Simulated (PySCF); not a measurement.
Gas-phase reaction: 3 CH3NH2 → CH2NH + 2 NH3 + 2 CH3

Method: PySCF energies plus ideal-gas RRHO corrections (1 bar). † marks an energy on the PBE0/def2-TZVP geometry and frequencies; other levels use their own. CCSD(T) freezes the core. Open shells (unrestricted): CH3 (multiplicity 2); the rest are closed-shell singlets. CH2NH: computed as isolated molecules; such fragments, hydroxides, amides, oligomers or adducts are transient or little studied in the gas. CCSD(T) isn't extrapolated to the basis-set limit; its ΔH°(298 K) is 357.6 kJ in def2-SVP and 343.7 kJ in def2-TZVPP. The harmonic model lacks anharmonicity and excited electronic states, which grow with temperature; levels with a mode under 35 cm⁻¹ are left out. Internal rotation in CH3NH2 is treated as a harmonic vibration of one conformer, which makes the entropy rough.

```csv
level,"ΔE electronic, kJ","ΔH°(298 K), kJ","ΔS°(298 K), J/K","ΔG°(2500 K), kJ"
CCSD(T)/def2-SVP†,404,358,280,-351
CCSD(T)/def2-TZVPP†,390,344,280,-365
M06-2X/def2-TZVP†,422,376,280,-333
PBE/def2-TZVP†,409,363,280,-346
PBE0/def2-TZVP,414,368,280,-341
r2SCAN/def2-TZVP†,376,330,280,-378
```
ΔH° is lowest at r2SCAN/def2-TZVP† and highest at M06-2X/def2-TZVP†. No reference value is set beside these.
